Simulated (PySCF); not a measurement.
Gas-phase reaction: 2 PH₃ + SiH = H₃SiPH₂ + PH₂

Computed with PySCF and rigid-rotor harmonic-oscillator thermochemistry at 1 bar. † marks an energy on the PBE0/def2-TZVP geometry and frequencies; other levels use their own. Open shells (unrestricted): SiH (multiplicity 2, electronic degeneracy 4), PH₂ (multiplicity 2); the rest are closed-shell singlets. Spin-orbit splitting is ignored; it lowers the true energy and changes the entropy of SiH. B3LYP is the form with VWN-RPA correlation. PH₂: computed as isolated molecules; such fragments, hydroxides, amides, oligomers or adducts are transient or little studied in the gas. The harmonic model lacks anharmonicity and excited electronic states, which grow with temperature; levels with a mode under 35 cm⁻¹ are left out. Internal rotation in H₃SiPH₂ is treated as a harmonic vibration of one conformer, which makes the entropy rough.

| level | ΔE electronic, kJ | ΔH°(298 K), kJ | ΔS°(298 K), J/K | ΔG°(2500 K), kJ |
|---|---|---|---|---|
| B3LYP/def2-TZVP† | -209 | -206 | -126 | 77 |
| BLYP/def2-TZVP† | -197 | -194 | -126 | 89 |
| HF/def2-TZVP† | -208 | -205 | -126 | 78 |
| M06-2X/def2-TZVP† | -221 | -217 | -126 | 65 |
| PBE/def2-SVP | -223 | -220 | -126 | 61 |
| PBE/def2-TZVP† | -223 | -220 | -126 | 63 |
| PBE0/def2-QZVP† | -231 | -228 | -126 | 54 |
| PBE0/def2-TZVP | -232 | -228 | -126 | 54 |
| r2SCAN/def2-TZVP† | -245 | -242 | -126 | 40 |
ΔH° is lowest at r2SCAN/def2-TZVP† and highest at BLYP/def2-TZVP†. No reference value is set beside these.
